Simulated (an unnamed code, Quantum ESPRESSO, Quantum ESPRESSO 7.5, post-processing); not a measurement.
# Ta2NO2 MXene, 1 layer: response to a perpendicular field

Aim: how Ta2NO2 MXene, 1 layer screens a field along its normal, and what the field does to its bands.

Main program and level: Quantum ESPRESSO 7.5; plane-wave DFT, RPBE, GBRV ultrasoft pseudopotentials made under PBE (geometry and cross-check by the unnamed code with PAW datasets; geometry under PBE).

This is a report of a sequence of runs, with most program output left out.

## 1. Set-up

The cell holds 5 atoms: 2 O, 2 Ta and 1 N. Its edges and angles: a = 3.155 Å, b = 3.155 Å, c = 21.922 Å, α = 90.0°, β = 90.0°, γ = 120.0°. It derives from Ta2NO2. Vacuum lies along c.

This run has no spin polarisation although its electron count is odd. A spin-polarised state was not tried and may lie lower.

## 2. Geometry from the unnamed code

The geometry comes first, from a plane-wave PAW code, so that the later runs on this slab share one structure.

input.yaml reads:

```yaml
crystal:
  lattice:
    - [3.15458, 0.0, 0.0]
    - [-1.57729, 2.7319464183, 0.0]
    - [0.0, 0.0, 21.9216887741]
  atoms:
    - { symbol: O, position: [0.3333333333, 0.6666666667, 0.3877438498] }
    - { symbol: Ta, position: [0.6666666667, 0.3333333333, 0.4432200121] }
    - { symbol: "N", position: [0.0, 0.0, 0.5] }
    - { symbol: Ta, position: [0.3333333333, 0.6666666667, 0.5567799879] }
    - { symbol: O, position: [0.6666666667, 0.3333333333, 0.6122561502] }
kpoints:
  mp_grid: { grid: [12, 12, 1] }
hamiltonian:
  xc: pbe
scf:
  occupations: { method: fermi_dirac, width: 0.05 }
  convergence: { dr2_threshold: 1.0e-08 }
efield:
  axis: 3
  dipole_correction: true
  ramp_position: 0.97
  ramp_width: 0.04
relax:
  f_tol: 0.01
  cell: { fix: [c, alpha, beta] }
output:
  write_potential: true
  write_density: true
  volumetric_format: npy
```

Launch:

```sh
dft run input.yaml --threads 4 --pin off --max-ram 8192MiB --backend cpu --events-out ev --progress --plain --runs-dir out
```

Wall time 9.1 s (4 threads of Arm Neoverse V2, shared host); peak memory 0.51 GiB; 34 s of CPU time.

Step by step:

| step | energy less that of the first step (eV) | largest force component (eV/Å) | pressure (GPa) | volume (Å³) |
| --- | --- | --- | --- | --- |
| 1 | 0.0000 | 2.2226 | -5.81 | 188.92 |
| 2 | -0.4398 | 0.0580 | 0.19 | 186.77 |
| 3 | -0.4405 | 0.0235 | 0.00 | 186.59 |
| 4 | -0.4404 | 0.0034 | 0.00 | 186.72 |
| 5* | -0.4379 | 0.0036 | -0.03 | 186.72 |

Relaxation steps marked * repeat the geometry before them on a plane-wave basis chosen anew for their cell, so energy and pressure can jump there.

| cell as run | before | after | change |
| --- | --- | --- | --- |
| a (Å) | 3.155 | 3.136 | -0.6 % |
| b (Å) | 3.155 | 3.136 | -0.6 % |

The atoms that moved most (Å, along periodic axes as changes of fractional coordinates times the final cell, across vacuum about the mean position):

| atom | dx | dy | dz | length |
| --- | --- | --- | --- | --- |
| O5 | 0.000 | 0.000 | -0.188 | 0.188 |
| O1 | 0.000 | 0.000 | 0.188 | 0.188 |
| Ta2 | 0.000 | 0.000 | 0.053 | 0.053 |
| Ta4 | 0.000 | 0.000 | -0.053 | 0.053 |

Final coordinates:

```cif
data_structure
_symmetry_space_group_name_H-M 'P 1'
_symmetry_Int_Tables_number 1
_cell_length_a 3.1361
_cell_length_b 3.1361
_cell_length_c 21.9217
_cell_angle_alpha 90.000
_cell_angle_beta 90.000
_cell_angle_gamma 120.000
_cell_volume 186.72
loop_
_atom_site_label
_atom_site_type_symbol
_atom_site_fract_x
_atom_site_fract_y
_atom_site_fract_z
_atom_site_occupancy
O1 O 0.33333 0.66667 0.39631 1
Ta2 Ta 0.66667 0.33333 0.44566 1
N3 N 0.00000 0.00000 0.50000 1
Ta4 Ta 0.33333 0.66667 0.55434 1
O5 O 0.66667 0.33333 0.60369 1
```

This step gave:

| Property | Result |
| --- | --- |
| free energy | -21387.4700 eV |
| energy at zero smearing | -21387.4620 eV |
| smearing term TS | 0.01601 eV |
| Fermi energy | 1.371 eV |
| symmetry operations | 6 |
| work function of the upper face | 5.213 eV |
| work function of the lower face | 5.213 eV |
| dipole along the normal | 1.06e-6 e·Å |

## 3. Ground state: no field

The zero-field run is the reference. tefield and dipfield are on already, so that all runs share k-points and boundary.

Level of this step: plane-wave DFT, RPBE, GBRV ultrasoft pseudopotentials made under PBE (Quantum ESPRESSO 7.5). input_dft overrides the functional of the files.

f0.in reads:

```
&control
  prefix = 'f0'
  outdir = './out'
  pseudo_dir = './pseudo'
  calculation = 'scf'
  tprnfor = .true.
  tefield = .true.
  dipfield = .true.
/
&system
  ibrav = 0
  nat = 5
  ntyp = 3
  ecutwfc = 40
  ecutrho = 200
  input_dft = 'rpbe'
  occupations = 'smearing'
  smearing = 'fd'
  degauss = 0.004
  edir = 3
  emaxpos = 0.97
  eopreg = 0.04
  eamp = 0.0
/
&electrons
  conv_thr = 1e-09
  mixing_beta = 0.4
  electron_maxstep = 120
  mixing_mode = 'plain'
/
ATOMIC_SPECIES
  O   15.9990  o_pbe_v1.2.uspp.F.UPF
  Ta  180.9479  ta_pbe_v1.uspp.F.UPF
  N   14.0070  n_pbe_v1.2.uspp.F.UPF
CELL_PARAMETERS angstrom
  3.13608604538426 -0.00000000000000 -0.00000000000000
  -1.56804302269213 2.71593018375665 -0.00000000000000
  -0.00000000000000 -0.00000000000000 21.92168877410000
ATOMIC_POSITIONS crystal
  O   0.333333333333 0.666666666667 0.396313481569
  Ta  0.666666666667 0.333333333333 0.445657718665
  N   0.000000000000 -0.000000000000 0.500000000648
  Ta  0.333333333333 0.666666666667 0.554342281871
  O   0.666666666667 0.333333333333 0.603686517246
K_POINTS automatic
  12 12 1 0 0 0
```

Launch:

```sh
OMP_NUM_THREADS=1 mpirun -n 4 pw.x -nk 4 -in f0.in > f0.out
```

Read from the output:

```
free energy             : -5021.1887 eV
energy at zero smearing : -5021.1798 eV
Fermi energy            : 1.492 eV
dipole along the normal : 0 e·Å
```

The run needed 13 iterations to bring the estimated error under 1e-09 Ry; the largest force on any atom, held or free, is 0.24 eV/Å.

## 4. Potential by pp.x

plot_num = 11 writes the bare and Hartree potential. It leaves out exchange and correlation, which fade slowly, so it flattens close to the surface.

f0.pot.in reads:

```
&inputpp
  prefix = 'f0'
  outdir = './out'
  filplot = 'f0.pot.dat'
  plot_num = 11
/
```

Launch:

```sh
OMP_NUM_THREADS=1 mpirun -n 4 pp.x -in f0.pot.in > f0.pot.out
```

Numbers from this step:

- work function of the upper face: 5.079 eV
- slope of the potential above: 2.08e-5 eV/Å
- upper vacuum line continued to the top atoms, over the Fermi level: 5.079 eV
- work function of the lower face: 5.079 eV
- slope of the potential below: -2.12e-5 eV/Å
- lower vacuum line continued to the bottom atoms, over the Fermi level: 5.079 eV

The vacuum is flat to 0.1 meV/Å, so its level is well defined. Inside the slab the curve depends on the local part of the pseudopotentials; only the vacuum level has a meaning of its own.

## 5. Band structure: no field

The density is frozen and the levels are solved along a path.

f0.bands.in, as its differences from the input of step 3:

```diff
@@ -1,7 +1,6 @@
 &control
-  prefix = 'f0'
+  prefix = 'f0.bands'
   outdir = './out'
   pseudo_dir = './pseudo'
-  calculation = 'scf'
-  tprnfor = .true.
+  calculation = 'bands'
   tefield = .true.
@@ -23,8 +22,9 @@
   eamp = 0.0
+  nbnd = 27
 /
 &electrons
-  conv_thr = 1e-09
+  conv_thr = 1e-07
   mixing_beta = 0.4
   electron_maxstep = 120
-  mixing_mode = 'plain'
+  mixing_mode = 'local-TF'
 /
@@ -44,3 +44,7 @@
   O   0.666666666667 0.333333333333 0.603686517246
-K_POINTS automatic
-  12 12 1 0 0 0
+K_POINTS crystal_b
+4
+  0.0000000000 0.0000000000 0.0000000000 14
+  0.5000000000 0.0000000000 0.0000000000 14
+  0.3333333333 0.3333333333 0.0000000000 14
+  0.0000000000 0.0000000000 0.0000000000 1
```

Launch:

```sh
cp -r out/f0.save out/f0.bands.save
cp out/f0.xml out/f0.bands.xml
OMP_NUM_THREADS=1 mpirun -n 4 pw.x -nk 4 -in f0.bands.in > f0.bands.out
```

Band numbers count within the set of bands kept for display. The electronic bands at the labelled points (eV, zero at the Fermi level; # counts the bands kept):

| point | #6 | #7 | #8 | #9 | #10 | #11 | #12 | #13 |
| --- | --- | --- | --- | --- | --- | --- | --- | --- |
| Γ | -4.03 | -3.89 | -3.89 | -1.26 | -1.26 | -0.41 | 1.39 | 1.39 |
| halfway | -4.87 | -4.73 | -4.11 | -1.87 | 0.27 | 0.49 | 1.62 | 2.31 |
| M | -5.41 | -4.57 | -4.21 | -2.26 | 1.18 | 1.74 | 1.86 | 2.75 |
| halfway | -5.14 | -5.07 | -4.30 | -1.45 | 1.01 | 1.09 | 1.73 | 2.76 |
| K | -5.23 | -4.85 | -4.85 | 0.05 | 0.06 | 0.06 | 2.46 | 2.57 |
| halfway | -5.24 | -4.69 | -4.22 | -1.20 | -0.68 | 1.45 | 1.82 | 1.99 |
| Γ | -4.03 | -3.89 | -3.89 | -1.26 | -1.26 | -0.41 | 1.39 | 1.39 |

## 6. Ground state: field 0.1 V/Å

eamp is the field in Hartree atomic units (1 a.u. = 51.42 V/Å). With dipfield on, it is the field in the vacuum beside an isolated sheet. The run starts from the density of the one before.

f1.in, as its differences from the input of step 3:

```diff
@@ -1,3 +1,3 @@
 &control
-  prefix = 'f0'
+  prefix = 'f1'
   outdir = './out'
@@ -22,3 +22,3 @@
   eopreg = 0.04
-  eamp = 0.0
+  eamp = 0.00194469
 /
@@ -29,2 +29,3 @@
   mixing_mode = 'plain'
+  startingpot = 'file'
 /
```

Launch:

```sh
cp -r out/f0.save out/f1.save
OMP_NUM_THREADS=1 mpirun -n 4 pw.x -nk 4 -in f1.in > f1.out
```

This step gave:

| Item | Value |
| --- | --- |
| free energy | -5021.1900 eV |
| energy at zero smearing | -5021.1811 eV |
| Fermi energy | 1.508 eV |
| dipole along the normal | 0.02596 e·Å |

The dipole goes from -0.0000 to 0.0260 e Å, 0.2596 e Å per V/Å.

## 7. Electrostatic potential

f1.pot.in reads:

```
&inputpp
  prefix = 'f1'
  outdir = './out'
  filplot = 'f1.pot.dat'
  plot_num = 11
/
```

Launch:

```sh
OMP_NUM_THREADS=1 mpirun -n 4 pp.x -in f1.pot.in > f1.pot.out
```

This step gave:

* slope of the potential above: 0.1000 eV/Å
* upper vacuum line continued to the top atoms, over the Fermi level: 5.031 eV
* slope of the potential below: 0.09998 eV/Å
* lower vacuum line continued to the bottom atoms, over the Fermi level: 5.128 eV

The slope in the vacuum is 0.100 eV/Å for an applied 0.10 V/Å, as it should be.

## 8. Ground state: field 0.2 V/Å

f2.in, as its differences from the input of step 6:

```diff
@@ -1,3 +1,3 @@
 &control
-  prefix = 'f1'
+  prefix = 'f2'
   outdir = './out'
@@ -22,3 +22,3 @@
   eopreg = 0.04
-  eamp = 0.00194469
+  eamp = 0.00388938
 /
```

Launch:

```sh
cp -r out/f0.save out/f2.save
OMP_NUM_THREADS=1 mpirun -n 4 pw.x -nk 4 -in f2.in > f2.out
```

This step gave:

| Quantity | Value |
| --- | --- |
| free energy | -5021.1938 eV |
| energy at zero smearing | -5021.1850 eV |
| Fermi energy | 1.524 eV |
| dipole along the normal | 0.05192 e·Å |

The dipole goes from -0.0000 to 0.0519 e Å, 0.2596 e Å per V/Å.

## 9. Potential by pp.x

f2.pot.in reads:

```
&inputpp
  prefix = 'f2'
  outdir = './out'
  filplot = 'f2.pot.dat'
  plot_num = 11
/
```

Launch:

```sh
OMP_NUM_THREADS=1 mpirun -n 4 pp.x -in f2.pot.in > f2.pot.out
```

This step gave:

* slope of the potential above: 0.2000 eV/Å
* upper vacuum line continued to the top atoms, over the Fermi level: 4.984 eV
* slope of the potential below: 0.2000 eV/Å
* lower vacuum line continued to the bottom atoms, over the Fermi level: 5.178 eV

The slope in the vacuum is 0.200 eV/Å for an applied 0.20 V/Å, as it should be.

## 10. Bands along a path: field 0.2 V/Å

f2.bands.in, as its differences from the input of step 5:

```diff
@@ -1,3 +1,3 @@
 &control
-  prefix = 'f0.bands'
+  prefix = 'f2.bands'
   outdir = './out'
@@ -21,3 +21,3 @@
   eopreg = 0.04
-  eamp = 0.0
+  eamp = 0.00388938
   nbnd = 27
```

Launch:

```sh
cp -r out/f2.save out/f2.bands.save
cp out/f2.xml out/f2.bands.xml
OMP_NUM_THREADS=1 mpirun -n 4 pw.x -nk 4 -in f2.bands.in > f2.bands.out
```

Band numbers count within the set of bands kept for display. Electronic bands along the path, in eV, zero at the Fermi level; # counts the bands kept:

| point | #6 | #7 | #8 | #9 | #10 | #11 | #12 | #13 |
| --- | --- | --- | --- | --- | --- | --- | --- | --- |
| Γ | -4.03 | -3.89 | -3.89 | -1.26 | -1.26 | -0.41 | 1.39 | 1.39 |
| halfway | -4.87 | -4.73 | -4.11 | -1.87 | 0.27 | 0.49 | 1.62 | 2.31 |
| M | -5.41 | -4.57 | -4.21 | -2.26 | 1.18 | 1.74 | 1.86 | 2.75 |
| halfway | -5.14 | -5.07 | -4.30 | -1.44 | 1.01 | 1.09 | 1.73 | 2.76 |
| K | -5.22 | -4.87 | -4.83 | 0.05 | 0.06 | 0.06 | 2.46 | 2.57 |
| halfway | -5.24 | -4.69 | -4.22 | -1.20 | -0.68 | 1.45 | 1.82 | 1.99 |
| Γ | -4.03 | -3.89 | -3.89 | -1.26 | -1.26 | -0.41 | 1.39 | 1.39 |

Upper empty bands that drop with the field can be states of the vacuum, held by the sawtooth; they depend on the cell's width.

## 11. Self-consistent run: field -0.2 V/Å

f3.in, as its differences from the input of step 8:

```diff
@@ -1,3 +1,3 @@
 &control
-  prefix = 'f2'
+  prefix = 'f3'
   outdir = './out'
@@ -22,3 +22,3 @@
   eopreg = 0.04
-  eamp = 0.00388938
+  eamp = -0.00388938
 /
```

Launch:

```sh
cp -r out/f0.save out/f3.save
OMP_NUM_THREADS=1 mpirun -n 4 pw.x -nk 4 -in f3.in > f3.out
```

This step gave:

- Fermi energy: 1.458 eV
- dipole along the normal: -0.05190 e·Å

The dipole goes from -0.0000 to -0.0519 e Å, 0.2595 e Å per V/Å.

## 12. Electrostatic potential

f3.pot.in reads:

```
&inputpp
  prefix = 'f3'
  outdir = './out'
  filplot = 'f3.pot.dat'
  plot_num = 11
/
```

Launch:

```sh
OMP_NUM_THREADS=1 mpirun -n 4 pp.x -in f3.pot.in > f3.pot.out
```

Read from the output:

```
slope of the potential above                                          : -0.2000 eV/Å
upper vacuum line continued to the top atoms, over the Fermi level    : 5.177 eV
slope of the potential below                                          : -0.2000 eV/Å
lower vacuum line continued to the bottom atoms, over the Fermi level : 4.984 eV
```

The slope in the vacuum is -0.200 eV/Å for an applied -0.20 V/Å, as it should be.

Each curve counts from the Fermi level of its own run.

The potential energy (potential at 0 V/Å) oscillates, so the rows of the table below give means over windows of 1 Å about each position, cut where the curve ends. Its maxima inside the range that stand out by 2 % of the span (Å: eV): 9.7: -9.53, 12.2: -9.53. Its minima: 8.9: -11.1, 11.0: -13.4, 13.0: -11.1.

The runs together. Potential energy against z; means over each step:

| z (Å) | potential at 0 V/Å (eV) | potential at 0.1 V/Å (eV) | potential at 0.2 V/Å (eV) | potential at -0.2 V/Å (eV) |
| --- | --- | --- | --- | --- |
| 0 | 5.08 | 4.38 | 3.67 | 6.49 |
| 1 | 5.08 | 4.36 | 3.64 | 6.52 |
| 2 | 5.08 | 4.46 | 3.84 | 6.32 |
| 3 | 5.08 | 4.56 | 4.04 | 6.12 |
| 4 | 5.08 | 4.66 | 4.24 | 5.92 |
| 5 | 5.08 | 4.76 | 4.44 | 5.72 |
| 6 | 5.08 | 4.86 | 4.64 | 5.52 |
| 7 | 4.98 | 4.86 | 4.74 | 5.23 |
| 8 | 1.50 | 1.45 | 1.41 | 1.59 |
| 9 | -9.86 | -9.87 | -9.88 | -9.84 |
| 10 | -9.61 | -9.61 | -9.61 | -9.60 |
| 11 | -11.7 | -11.7 | -11.7 | -11.7 |
| 12 | -9.59 | -9.59 | -9.59 | -9.59 |
| 13 | -9.56 | -9.55 | -9.54 | -9.58 |
| 14 | 2.32 | 2.36 | 2.41 | 2.22 |
| 15 | 5.01 | 5.14 | 5.27 | 4.75 |
| 16 | 5.08 | 5.31 | 5.53 | 4.62 |
| 17 | 5.08 | 5.41 | 5.74 | 4.42 |
| 18 | 5.08 | 5.51 | 5.94 | 4.22 |
| 19 | 5.08 | 5.61 | 6.14 | 4.02 |
| 20 | 5.08 | 5.71 | 6.34 | 3.82 |
| 21 | 5.08 | 5.75 | 6.42 | 3.74 |

## 13. Band structure: field -0.2 V/Å

f3.bands.in, as its differences from the input of step 10:

```diff
@@ -1,3 +1,3 @@
 &control
-  prefix = 'f2.bands'
+  prefix = 'f3.bands'
   outdir = './out'
@@ -21,3 +21,3 @@
   eopreg = 0.04
-  eamp = 0.00388938
+  eamp = -0.00388938
   nbnd = 27
```

Launch:

```sh
cp -r out/f3.save out/f3.bands.save
cp out/f3.xml out/f3.bands.xml
OMP_NUM_THREADS=1 mpirun -n 4 pw.x -nk 4 -in f3.bands.in > f3.bands.out
```

Band numbers count within the set of bands kept for display. Electronic bands along the path, in eV, zero at the Fermi level; # counts the bands kept:

(Unchanged from step 10.)

Upper empty bands that drop with the field can be states of the vacuum, held by the sawtooth; they depend on the cell's width.

## 14. Density by pp.x

plot_num = 0 writes the valence density.

f0.rho.in reads:

```
&inputpp
  prefix = 'f0'
  outdir = './out'
  filplot = 'f0.rho.dat'
  plot_num = 0
/
```

Launch:

```sh
OMP_NUM_THREADS=1 mpirun -n 4 pp.x -in f0.rho.in > f0.rho.out
```

Numbers from this step:

```
electrons by integration : 43.00 e
```

The valence density, planar mean oscillates, so the rows of the table below give means over windows of 1 Å about each position, cut where the curve ends. Its maxima inside the range that stand out by 2 % of the span (Å: e/Å³): 8.8: 0.906, 9.5: 1.12, 10.0: 1.11, 11.0: 0.787, 11.9: 1.11, 12.4: 1.12, 13.1: 0.906. Its minima: 9.0: 0.841, 9.8: 1.04, 10.5: 0.713, 11.4: 0.713, 12.1: 1.04, 12.9: 0.841.

Mean over planes. The valence density, planar mean by z; means over each step:

| z (Å) | valence density, planar mean (e/Å³) |
| --- | --- |
| 5 | 7.5e-6 |
| 6 | 2.0e-4 |
| 7 | 0.00673 |
| 8 | 0.258 |
| 9 | 0.913 |
| 10 | 1.000 |
| 11 | 0.751 |
| 12 | 1.03 |
| 13 | 0.883 |
| 14 | 0.204 |
| 15 | 0.00497 |
| 16 | 1.6e-4 |
| 17 | 5.9e-6 |

Valence density in the ca plane at fractional y = 0.333, with atoms of Ta and O within 0.2 Å of it. It is the smooth field of the valence electrons, not physical close to the nuclei.

Ten steps, logarithmic in the rise over the least value, from '0' (-0.4 e/Å³) to '9' (6.6 e/Å³), each cell a mean:
```
44444444444444444444456776555555666544444444
44444444444444444444458988655556898644444444
44444444444444444444468709655456899754444444
44444444444444444444457998655556788644444444
44444444444444444444456776555555666544444444
44444444444444444444555555555555554444444444
44444444444444444444555555555666544444444444
44444444444444444444555555555555554444444444
```
Columns run along c (16.0 Å, from fractional 0.06 to 0.79 of the cell), rows up along a (3.1 Å). Atoms in or near the plane, at fractional coordinates: Ta at (0.45, 0.67), O at (0.60, 0.67).

The density integrates to 43.000 electrons, as the 43 of the input ask.

## 15. Valence density

f2.rho.in reads:

```
&inputpp
  prefix = 'f2'
  outdir = './out'
  filplot = 'f2.rho.dat'
  plot_num = 0
/
```

Launch:

```sh
OMP_NUM_THREADS=1 mpirun -n 4 pp.x -in f2.rho.in > f2.rho.out
```

## 16. Charge moved by a field of 0.2 V/Å

Read from the output:

```
largest charge moved across a plane : 0.001133 e/Å²
dipole step                         : -1.103 eV
```

The planar mean oscillates, so the rows of the table below give means over windows of 1 Å about each position, cut where the curve ends. Its maxima inside the range that stand out by 2 % of the span (Å: e/Å³): 8.1: 7.2e-4, 8.9: 4.4e-4, 9.8: 9.7e-5, 10.5: 1.3e-4, 11.9: -5.0e-5, 12.4: -2.1e-6, 13.4: -3.5e-4. Its minima: 8.6: 3.4e-4, 9.5: 1.7e-6, 10.0: 5.3e-5, 11.4: -1.3e-4, 12.1: -9.3e-5, 13.0: -4.5e-4, 13.8: -7.3e-4.

The planar mean by z; means over each step:

z (Å), planar mean (e/Å³) and a bar from the least value:
```
        3    0.00000 ###############
        4    0.00000 ###############
        5    0.00000 ###############
        6    0.00002 ###############
        7    0.00016 ###################
        8    0.00058 ##############################
        9    0.00026 ######################
       10    0.00008 #################
       11   -0.00001 ###############
       12   -0.00007 #############
       13   -0.00030 #######
       14   -0.00058 
       15   -0.00013 ############
       16   -0.00001 ###############
       17    0.00000 ###############
       18    0.00000 ###############
       19    0.00000 ###############
```

Running integral, electrons below z against z:

z (Å), running integral, electrons below z (e/Å²) and a bar:
```
      4.0    0.00000 
      4.5    0.00000 
      5.0    0.00000 
      5.5    0.00000 
      6.0    0.00001 
      6.5    0.00002 #
      7.0    0.00007 ##
      7.5    0.00020 #####
      8.0    0.00050 #############
      8.5    0.00078 #####################
      9.0    0.00098 ##########################
      9.5    0.00102 ###########################
     10.0    0.00106 ############################
     10.5    0.00111 #############################
     11.0    0.00113 ##############################
     11.5    0.00108 #############################
     12.0    0.00105 ############################
     12.5    0.00102 ###########################
     13.0    0.00090 ########################
     13.5    0.00070 ##################
     14.0    0.00036 ##########
     14.5    0.00013 ###
     15.0    0.00004 #
     15.5    0.00001 
     16.0    0.00000 
     16.5    0.00000 
     17.0    0.00000 
     17.5    0.00000
```

[end of part 1 of 2]

[Logs are printed without paths, hosts, clocks, repeated set-up lines and the standing remarks that a program may print on its own settings, such as how far it seeks lower states.]

[Hosts, paths, dates, database ids (printed as entryN), source tags and the programs' standing remarks are cut or masked in the printed files.]

[Maps of the electrostatic potential energy from the unnamed code leave out the sawtooth potential of an applied field or a dipole correction, so their vacuum need not be flat; planar profiles and work functions include it.]
